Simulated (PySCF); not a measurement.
SMILES F[Si](F)([SiH2]O)F, CAM-B3LYP/def2-SVP optimised geometry.

```
9

O     -1.01    -2.04     1.36
Si    -1.18    -0.43     1.73
Si    -0.25     0.82     0.00
F      1.36     0.82     0.00
F     -0.71     0.20    -1.41
F     -0.71     2.36     0.00
H     -1.36    -2.36     0.52
H     -0.44    -0.19     2.99
H     -2.60    -0.01     1.89
```

Density from CAM-B3LYP/def2-TZVP run with PySCF at that geometry.

Minimum of the electron density along straight lines between bonded atoms, close to the bond critical point (lines longer than 1.1 times the sum of covalent radii, or with two minima, are not listed):

| bond | length / Å | ρ at the minimum / e bohr⁻³ | ∇²ρ there / e bohr⁻⁵ | position (fraction from the first atom) |
|---|---|---|---|---|
| O1–Si2 | 1.660 | 0.135 | 0.76 | 0.59 |
| Si2–Si3 | 2.334 | 0.100 | -0.13 | 0.35 |
| Si3–F4 | 1.605 | 0.139 | 0.94 | 0.42 |
| Si3–F5 | 1.610 | 0.137 | 0.92 | 0.42 |
| Si3–F6 | 1.605 | 0.139 | 0.94 | 0.42 |
| O1–H7 | 0.963 | 0.351 | -2.38 | 0.81 |
| Si2–H8 | 1.480 | 0.126 | 0.13 | 0.49 |
| Si2–H9 | 1.490 | 0.123 | 0.13 | 0.49 |
